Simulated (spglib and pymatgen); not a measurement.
Simulated powder pattern, Cu Kα1, λ = 1.54056 Å (kinematic, ideal powder, no thermal factors, no anomalous dispersion; the 14 strongest lines at most, above 1 %, up to 2θ = 90°):

| 2θ (°) | I/Imax (%) |
|---|---|
| 24.03 | 9.8 |
| 32.98 | 100 |
| 42.27 | 46 |
| 45.40 | 12 |
| 49.21 | 1.4 |
| 52.01 | 2.4 |
| 54.63 | 23 |
| 63.76 | 26 |
| 66.85 | 1.2 |
| 69.18 | 1.1 |
| 71.41 | 21 |
| 75.93 | 8.7 |
| 77.30 | 7.5 |
| 84.53 | 1.4 |

### Question
Which structure gives this pattern?
A. Ce2NiGe3, P6/mmm (No. 191), a = b = 8.2913 Å, c = 4.2940 Å, α = β = 90.00°, γ = 120.00°
B. Ce2Ge3Rh, Imm2 (No. 44), a = 4.0779 Å, b = 4.2811 Å, c = 14.9420 Å, α = β = γ = 90.00°
C. Ce2CuGe3, P-6m2 (No. 187), a = b = 4.2722 Å, c = 7.9843 Å, α = β = 90.00°, γ = 120.00°
D. CaCuGe, Pna2₁ (No. 33), a = 21.4712 Å, b = 7.5068 Å, c = 4.3601 Å, α = β = γ = 90.00°

### Answer
C, Ce2CuGe3, P-6m2 (No. 187), a = b = 4.2722 Å, c = 7.9843 Å, α = β = 90.00°, γ = 120.00°

Other candidates: Ce2Ge3Rh, DFT-relaxed, Materials Project mp-1226876; CaCuGe, DFT-relaxed, Materials Project mp-1197254; Ce2NiGe3, DFT-relaxed, Materials Project mp-1102475.

Structure: Materials Project mp-1226816, relaxed with DFT. By spglib and pymatgen, symprec 0.01 Å.
